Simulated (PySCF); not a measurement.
## Computed properties of FSi, SMILES [Si]F

FSi, SMILES F[Si] (connectivity only; charge and spin as stated), charge +1, multiplicity 1. Coordinates come from a B3LYP-D3(BJ)/def2-TZVPD optimisation. One conformer was computed; it need not be the lowest. All values are computed for the isolated molecule unless a solvent is named; none is compared with measurement here.

**Structure.** The optimised structure has C∞v symmetry. All 1 harmonic modes at B3LYP-D3(BJ)/def2-TZVPD (PySCF) are real, so it is a minimum.

**Vibrations.** The strongest infrared lines (harmonic, unscaled, degenerate partners summed) lie at 1018 cm⁻¹ (132 km/mol, F 60 %, Si 40 %). The softest mode is at 1018 cm⁻¹ and the zero-point energy is 1.5 kcal/mol.

**Electronic structure.** PBE0/def2-TZVPD (PySCF) places the frontier levels at -17.85 and -9.93 eV, a gap of 7.92 eV and a mean polarisability of 18.8 bohr³. PBE/def2-TZVPD (PySCF) at the same geometry gives -16.58 and -10.87 eV, so its gap is 2.21 eV narrower. An orbital gap is neither the optical nor the fundamental gap.

**Excitations.** TDA-ωB97X/def2-TZVPD (PySCF) has S1 at 7.53 eV (165 nm, f = 0.585, bright); the most intense of the 10 singlets computed lies at 11.91 eV (f = 0.89). Strengths of degenerate partners are summed. T1 (TDA) is at 4.66 eV, 2.87 eV under S1. TDA-PBE/def2-TZVPD (PySCF) puts S1 at 7.29 eV. No vertical singlet excitation falls in the visible range (under 3.1 eV).

**NMR.** GIAO shifts at HF/pcSseg-2 (PySCF) (non-relativistic, atoms alike by connectivity averaged): ²⁹Si at -104.8 ppm against TMS; ¹⁹F at 125.2 ppm against CFCl3.

**Solvation.** SMD-M06-2X/6-31G* (PySCF) gives -66.9 kcal/mol in water, -64.3 kcal/mol in cyclohexanone, -67.0 kcal/mol in methanol (1 M in both phases, gas-phase geometry); of these solvents methanol holds the molecule best.
